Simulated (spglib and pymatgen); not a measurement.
## ErMgPd in P-62m

```cif
data_Er3Mg3Pd3
_chemical_formula_sum 'Er3 Mg3 Pd3'
_space_group_name_H-M_alt 'P-62m'
_space_group_IT_number 189
_space_group_name_Hall 'P -6 -2'
_cell_length_a 7.33342
_cell_length_b 7.33342
_cell_length_c 4.06209
_cell_angle_alpha 90.000
_cell_angle_beta 90.000
_cell_angle_gamma 120.000
loop_
_atom_site_label
_atom_site_type_symbol
_atom_site_symmetry_multiplicity
_atom_site_Wyckoff_symbol
_atom_site_fract_x
_atom_site_fract_y
_atom_site_fract_z
_atom_site_occupancy
Er1 Er 3 g 0.41160 0.41160 0.50000 1
Mg1 Mg 3 f 0.00000 0.24400 0.00000 1
Pd1 Pd 2 c 0.33333 0.66667 0.00000 1
Pd2 Pd 1 b 0.00000 0.00000 0.50000 1
```

Question: Decompose the zone-centre vibrations into irreducible representations and say which are IR or Raman active.

Answer: Point group -6m2, 9 atoms in the primitive cell, 27 modes. Γ = 2A1' + 2A2' + 7E' + A1'' + 4A2'' + 2E''. Acoustic: E' + A2''. IR active: 6E' + 3A2''. Raman active: 2A1' + 6E' + 2E''. Silent: 2A2' + A1''. (Labels as in phonopy's character tables, standard setting.)

Coordinates from mp-1079435 of the Materials Project (computed, not measured). By spglib and pymatgen, symprec 0.01 Å.
